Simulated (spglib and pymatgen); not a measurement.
Space group P6₃/mmc (No. 194); a = 8.6663 Å, b = 8.6663 Å, c = 8.4267 Å, α = 90.00°, β = 90.00°, γ = 120.00°

| atom | site | symmetry | x | y | z |
|---|---|---|---|---|---|
| Hf | 12k | .m. | 0.2018 | 0.4037 | 0.0572 |
| Hf | 6h | mm2 | 0.5402 | 0.0804 | 0.2500 |
| Fe | 2c | -6m2 | 0.3333 | 0.6667 | 0.2500 |
| Mo | 6h | mm2 | 0.2257 | 0.1128 | 0.2500 |
| Mo | 2a | -3m. | 0.0000 | 0.0000 | 0.0000 |

Question: List the strongest reflections for Cu Kα radiation (λ = 1.54184 Å).

Answer: Simulated powder pattern, Cu Kα, λ = 1.54184 Å (kinematic, ideal powder, no thermal factors, no anomalous dispersion; the 30 strongest lines at most, above 1 %, up to 2θ = 90°):

```tsv
2θ (°)	I/Imax (%)	hkl
31.54	22	(2 1 -3 0)
31.94	39	(2 0 -2 2)
33.33	8.0	(2 1 -3 1)
34.08	34	(1 0 -1 3)
35.90	23	(3 0 -3 0)
37.50	73	(3 0 -3 1)
38.25	100	(2 1 -3 2)
40.10	48	(2 0 -2 3)
41.69	24	(2 2 -4 0)
42.93	12	(0004)
45.44	4.2	(2 1 -3 3)
49.63	4.6	(2 0 -2 4)
53.20	6.0	(3 2 -5 0)
57.31	6.5	(4 1 -5 1)
59.22	4.7	(4 0 -4 3)
60.19	6.1	(2 0 -2 5)
61.38	3.6	(2 2 -4 4)
61.81	5.8	(5 0 -5 0)
63.36	38	(3 2 -5 3)
64.52	19	(3 3 -6 0)
66.08	26	(5 0 -5 2)
66.59	4.8	(0006)
66.95	31	(3 0 -3 5)
77.08	6.0	(6 0 -6 1)
78.03	4.8	(3 0 -3 6)
78.74	9.0	(5 1 -6 3)
80.65	7.7	(3 3 -6 4)
80.78	5.5	(5 2 -7 1)
81.24	5.1	(4 3 -7 2)
82.05	7.5	(4 1 -5 5)
```

Structure: Materials Project mp-1193558, relaxed with DFT. Worked out with spglib and pymatgen to 0.01 Å.
